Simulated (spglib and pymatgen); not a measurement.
```cif
data_H8F20K8O4V4
_chemical_formula_sum 'K8 V4 H8 O4 F20'
_space_group_name_H-M_alt 'C2/c'
_space_group_IT_number 15
_space_group_name_Hall '-C 2yc'
_cell_length_a 9.87040
_cell_length_b 8.11748
_cell_length_c 8.01444
_cell_angle_alpha 90.000
_cell_angle_beta 96.281
_cell_angle_gamma 90.000
loop_
_atom_site_label
_atom_site_type_symbol
_atom_site_symmetry_multiplicity
_atom_site_Wyckoff_symbol
_atom_site_fract_x
_atom_site_fract_y
_atom_site_fract_z
_atom_site_occupancy
K1 K 8 f 0.19918 0.49826 0.03456 1
V1 V 4 e 0.00000 0.20273 0.25000 1
H1 H 8 f 0.02621 0.12478 0.65513 1
O1 O 4 e 0.00000 0.05681 0.75000 1
F1 F 4 e 0.00000 0.45028 0.25000 1
F2 F 8 f 0.18566 0.19898 0.18958 1
F3 F 8 f 0.07275 0.20512 0.48876 1
```

Problem. Do the factor-group analysis of the Γ-point phonons.

Solution. Point group 2/m, 22 atoms in the primitive cell, 66 modes. Γ = 15Ag + 18Bg + 15Au + 18Bu. Acoustic: Au + 2Bu. IR active: 14Au + 16Bu. Raman active: 15Ag + 18Bg. Silent: none. (Labels as in phonopy's character tables, standard setting.)

Problem. Can this crystal be polar, piezoelectric or chiral, and how many independent tensor components has it?

Solution. 
```
Quantity                                                                                                    Result
------------------------  ----------------------------------------------------------------------------------------
Point group                                                                                                    2/m
Centre of inversion                                                                                            yes
Chiral (Sohncke) group                                                                                          no
Spontaneous polarisation                                                                                 forbidden
Dielectric tensor                                                       4 independent; non-zero ε11, ε22, ε33, ε13
Piezoelectric tensor                                                                                      all zero
Elastic tensor            13 independent; non-zero C11, C12, C13, C15, C22, C23, C25, C33, C35, C44, C46, C55, C66
```

(Cartesian frame: b along y, a along x; Voigt indices.)

The structure is the DFT-relaxed one (GGA, GGA+U or r2SCAN) of Materials Project entry mp-23839. Worked out with spglib and pymatgen to 0.01 Å.
